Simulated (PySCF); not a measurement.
AlF, neutral, multiplicity 1. Atoms are numbered in the order given.

```xyz
2

Al     0.0000     0.0000    -0.6813
F      0.0000     0.0000     0.9840
```
Charge 0, spin multiplicity 1.

The structure is a stationary point at PBE0-D3(BJ)/def2-TZVPD.

Level of theory: TDA-B3LYP/def2-TZVPD (PySCF).

Vertical excitations; the highest root listed may be one member of a degenerate set. The molecule is in vacuum. State labels are in the subgroup C2v.

### Question
Give excitation energies, oscillator strengths and character. (Estimate from the structure and the level; the computed values follow.)

### Answer

| state | symmetry | energy (eV) | λ (nm) | f | main pairs |
|---|---|---|---|---|---|
| S1 | B1 | 5.70 | 217 | 0.549 | HOMO→LUMO (degenerate set) |
| S2 | B2 | 5.70 | 217 | 0.549 | HOMO→LUMO+1 (degenerate set) |
| S3 | A1 | 6.68 | 186 | 0.492 | HOMO→LUMO+2 94 % |
| S4 | A1 | 7.06 | 176 | 0.032 | HOMO→LUMO+3 97 % |
| S5 | A1 | 7.77 | 159 | 0.000 | HOMO→LUMO+5 (degenerate set) |
| S6 | A2 | 7.77 | 159 | 0.000 | HOMO→LUMO+4 (degenerate set) |
| S7 | B1 | 8.16 | 152 | 0.007 | HOMO→LUMO+6 (degenerate set) |
| S8 | B2 | 8.16 | 152 | 0.007 | HOMO→LUMO+7 (degenerate set) |
| S9 | A2 | 8.22 | 151 | 0.000 | HOMO−1→LUMO 50 %, HOMO−2→LUMO+1 50 % |
| S10 | A2 | 8.28 | 150 | 0.000 | HOMO−2→LUMO+1 50 %, HOMO−1→LUMO 50 % |
| T1 | B2 | 3.30 | 376 | 0 | HOMO→LUMO+1 (degenerate set) |
| T2 | B1 | 3.30 | 376 | 0 | HOMO→LUMO (degenerate set) |
| T3 | A1 | 5.36 | 231 | 0 | HOMO→LUMO+2 95 % |
| T4 | A1 | 6.62 | 187 | 0 | HOMO→LUMO+3 98 % |
Triplets are in the Tamm–Dancoff approximation.
